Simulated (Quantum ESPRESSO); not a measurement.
## Fixed-spin-moment curve of TiHg

How stiff is the total moment of TiHg, and does E(M) have further minima?

Method: PBE; plane waves with GBRV 1.5 PBE potentials, no spin-orbit coupling, in Quantum ESPRESSO 7.5.

This is a report of a sequence of runs, with most program output left out.

### 1. Starting point

It takes space group P4/mmm (No. 123, tetragonal). The conventional cell has a = 3.009 Å, b = 3.009 Å, c = 4.041 Å, α = 90.00°, β = 90.00°, γ = 90.00°. Nearest to Ti lie 8 Hg at 2.93 Å and 4 Ti at 3.01 Å. Hg has 8 Ti at 2.93 Å and 4 Hg at 3.01 Å nearest. Farther neighbours are not listed.

The cell comes from the Crystallography Open Database.

### 2. No moment imposed

Input file pw.in:

```
&CONTROL
  calculation = 'scf'
  prefix = 'pwscf'
  outdir = './tmp'
  pseudo_dir = './pseudo'
  disk_io = 'nowf'
/
&SYSTEM
  ibrav = 0
  celldm(1) = 8
  nat = 2
  ntyp = 2
  ecutwfc = 40
  ecutrho = 280
  nbnd = 19
  occupations = 'smearing'
  smearing = 'fd'
  degauss = 0.00734986
  nspin = 2
  starting_magnetization(1) = 0.0833
  starting_magnetization(2) = 0
/
&ELECTRONS
  conv_thr = 4d-09
  electron_maxstep = 150
  mixing_beta = 0.3
/
ATOMIC_SPECIES
Ti     47.8670 ti_pbe_v1.4.uspp.F.UPF
Hg    200.5920 hg_pbe_v1.uspp.F.UPF
CELL_PARAMETERS alat
   0.7107732386249    0.0000000000000    0.0000000000000
   0.0000000000000    0.7107732386249    0.0000000000000
   0.0000000000000    0.0000000000000    0.9545479087016
ATOMIC_POSITIONS crystal
Ti      0.5000000000    0.5000000000    0.5000000000
Hg      0.0000000000    0.0000000000    0.0000000000
K_POINTS automatic
10 10 10 0 0 0
```

Run with:

```console
$ OMP_NUM_THREADS=1 mpirun -n 2 pw.x -nk 2 -in pw.in > pw.out
```

Elapsed: 23 s, on 2 MPI ranks of AMD EPYC 9R45, shared host; peak memory 0.27 GiB; 47 s of CPU time.

Spin moment in the atom's sphere by atom:

```tsv
atom	spin moment in the atom's sphere (μB)
Ti1	0.547
Hg2	0.015
```

Read from the output:

* smearing term TS: 0.07274 eV
* magnetization: 0.689 μB
* absolute magnetization: 0.697 μB
* final state: ferromagnetic

### 3. Moment fixed at 0 μB

The two spin channels are filled to separate Fermi energies, so that the total moment meets the target. Half of the up one less the down one is the slope dE/dM.

pw.in: that of step 2 with these lines changed.

```diff
@@ -19,4 +19,5 @@
   nspin = 2
-  starting_magnetization(1) = 0.0833
+  starting_magnetization(1) = 0.0042
   starting_magnetization(2) = 0
+  tot_magnetization = 0
 /
```

The job ended after 16 s (2 MPI ranks; peak memory 0.27 GiB).

Read from the output:

```
magnetization                                 : 0 μB
absolute magnetization                        : 0 μB
half the difference of the two Fermi energies : -0.1 meV
largest moment                                : 0 μB
```

### 4. Moment fixed at 0.129 μB

pw.in: that of step 3 with these lines changed.

```diff
@@ -19,5 +19,5 @@
   nspin = 2
-  starting_magnetization(1) = 0.0042
+  starting_magnetization(1) = 0.0108
   starting_magnetization(2) = 0
-  tot_magnetization = 0
+  tot_magnetization = 0.129
 /
```

Run time: 18 s. Hardware: 2 MPI ranks; peak memory 0.27 GiB.

Spin moment in the atom's sphere by atom:

```tsv
atom	spin moment in the atom's sphere (μB)
Ti1	0.102
Hg2	0.003
```

This step gave:

```yaml
magnetization: 0.129 μB
absolute_magnetization: 0.131 μB
half_the_difference_of_the_two_fermi_energies: -7.4 meV
```

### 5. Moment fixed at 0.258 μB

pw.in: that of step 4 with these lines changed.

```diff
@@ -19,5 +19,5 @@
   nspin = 2
-  starting_magnetization(1) = 0.0108
+  starting_magnetization(1) = 0.0215
   starting_magnetization(2) = 0
-  tot_magnetization = 0.129
+  tot_magnetization = 0.258
 /
```

It took 18 s on 2 MPI ranks; peak memory 0.27 GiB.

This step gave:

| Quantity | Value |
| --- | --- |
| magnetization | 0.258 μB |
| absolute magnetization | 0.261 μB |
| half the difference of the two Fermi energies | -12.7 meV |
| largest moment | 0.2049 μB |

### 6. The curve

The runs not shown differ in the target, the start and the number of states alone. The point at 0.69 μB is the free run, entered with slope zero.

Table of energy over the lowest by total spin moment:

```tsv
total spin moment (μB a cell)	energy over the lowest (meV a cell)
0.000	5.80
0.129	5.31
0.258	3.98
0.387	2.26
0.516	0.795
0.644	0.0580
0.689	0
0.773	0.218
0.902	1.78
1.031	6.26
1.160	16.3
1.289	35.1
```

dE/dM against total spin moment:

```tsv
total spin moment (μB a cell)	dE/dM (meV/μB)
0.000	-0.0527
0.129	-7.40
0.258	-12.7
0.387	-13.2
0.516	-8.89
0.644	-2.54
0.689	0
0.773	5.50
0.902	20.6
1.031	52.3
1.160	108
1.289	185
```

The largest site moment by total spin moment:

```tsv
total spin moment (μB a cell)	largest site moment (μB)
0.000	3.8e-5
0.129	0.103
0.258	0.205
0.387	0.307
0.516	0.409
0.644	0.511
0.689	0.547
0.773	0.614
0.902	0.716
1.031	0.815
1.160	0.910
1.289	1.00
```

### 7. Outcome

```json
{
 "moment of the free run": "0.69 μB a cell",
 "energy at zero total moment": "5.80 meV a cell over the lowest",
 "ΔE/ΔM² from the lowest point to 0.90 and to 0.52 μB": "39 and 27 meV/μB²"
}
```

What this shows: At zero total moment the site moments vanish, so the 5.8 meV a cell is the energy of forming them. The points show one minimum alone. The cell holds one seeded atom, so opposed orders, which may lie lower, cannot form in it. Energies are free energies at an electronic temperature of 1160 K, which lowers moments and differences where the moments are itinerant.

[Logs and program files are shortened in this print: banners, set-up blocks, solver, clock and traceback lines can be left out without a mark of their own.]

[Logs are printed without paths, hosts, clocks, repeated set-up lines and the standing remarks that a program may print on its own settings, such as how far it seeks lower states.]

[Hosts, paths, dates, database ids (printed as entryN), source tags and the programs' standing remarks are cut or masked in the printed files.]

[Where a cell is said to come from a database of computed structures, the database is the Materials Project.]
